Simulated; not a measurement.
## Habitual settings against a tight run: TiFeH (P1, 6 atoms in the cell)

Self-consistent single point.

```yaml
crystal:
  lattice:
    - [4.27846, 0.00000, 0.00000]
    - [0.00000, 2.90532, 0.00000]
    - [0.00000, 0.00000, 4.55815]
  atoms:
    - { symbol: Ti, position: [0.74546, 0.47746, 0.24937] }
    - { symbol: Ti, position: [0.25488, 0.51663, 0.75433] }
    - { symbol: Fe, position: [0.75318, 0.00104, 0.68558] }
    - { symbol: Fe, position: [0.25144, 0.99330, 0.30301] }
    - { symbol: H, position: [0.49347, 0.00999, 0.00352] }
    - { symbol: H, position: [0.00158, 0.00159, 0.00419] }
```

Method: PBEsol, default PAW files made with PBE (plane waves).

Base settings: basis.ecutwfc = 420 eV; kpoints.mp_grid.grid = 5 8 5; hamiltonian.xc = pbesol; hamiltonian.pseudopotentials = {kind: paw} (the program's default PAW files); scf.occupations.method = cold; scf.occupations.width = 0.136 eV.

Tight run (finer mesh or higher cutoff; not a proven limit): basis.ecutwfc: 420 eV → 590 eV; kpoints.mp_grid.grid: 5 8 5 → 7 11 7; scf.convergence.dr2_threshold: default (1e-07 eV) → 1e-09 eV. It gave Fermi level (on the code's own zero) 16.17 eV; pressure -7.42 GPa; largest force (vector length) 0.454 eV/Å.

Quick runs, as changes from the base:
- A: the base itself
- B: basis.ecutwfc: 420 eV → 210 eV; kpoints.mp_grid.grid: 5 8 5 → 4 4 4; scf.occupations.width: 0.136 eV → 0.272 eV
- C: basis.ecutwfc: 420 eV → 250 eV; kpoints.mp_grid.grid: 5 8 5 → 6 6 6; scf.occupations.method: cold → methfessel_paxton; scf.occupations.width: 0.136 eV → 0.272 eV; scf.convergence.dr2_threshold: default (1e-07 eV) → 0.001 eV
- D: basis.ecutwfc: 420 eV → 335 eV; kpoints.mp_grid.grid: 5 8 5 → 6 6 6; scf.occupations.method: cold → fermi_dirac; scf.occupations.width: 0.136 eV → 0.2 eV; kpoints.mp_grid.shift: default → 0.5 0.5 0.5
- E: basis.ecutwfc: 420 eV → 335 eV; kpoints.mp_grid.grid: 5 8 5 → 2 2 2; hamiltonian.xc: pbesol → lda; kpoints.mp_grid.shift: default → 0.5 0.5 0.5; width narrowed by the program to 0.0742 eV [LDA (PW92)]
- F: basis.ecutwfc: 420 eV → 295 eV; kpoints.mp_grid.grid: 5 8 5 → 8 8 8; hamiltonian.xc: pbesol → lda; scf.occupations.method: cold → methfessel_paxton; scf.occupations.width: 0.136 eV → 0.5 eV [LDA (PW92)]

Energies are extrapolated to zero smearing width, which holds to low order in the width alone.

Dashes: energy of E, F, another energy zero.

† marks runs with another functional, U, potentials or spin treatment: their distance from the tight run is not a convergence error alone.

The count of work is k-points × plane waves × bands × iterations; it is no time. 

Pressures in the table are the program's without its Pulay estimate, at a fixed set of plane waves; the tight run's value above holds the estimate.

The starting cell comes from a database of computed structures (which also holds hypothetical and non-ambient phases and stackings), without a prior relaxation at this level. Its atoms were displaced at random from the sites of space group no. 51. Spin polarisation is off. In the base run, with a pressure of about -7 GPa the cell is away from its equilibrium volume at this level.

| run | energy less tight (meV/atom) | pressure less tight (GPa) | largest miss in a force vector (eV/Å) | count of work / tight |
|---|---|---|---|---|
| A | 0.7 | -0.12 | 0.020 | 0.16 |
| B | 5283.3 | -399.53 | 0.759 | 0.029 |
| C | 1355.5 | -130.97 | 0.871 | 0.067 |
| D | 47.2 | -6.31 | 0.117 | 0.14 |
| E† | – | -15.07 | 0.220 | 0.0076 |
| F† | – | -38.85 | 0.100 | 0.28 |

Among the runs at the tight run's level, the energy misses run from 0.7 to 5283.3 meV/atom.

Keys are those of the program.
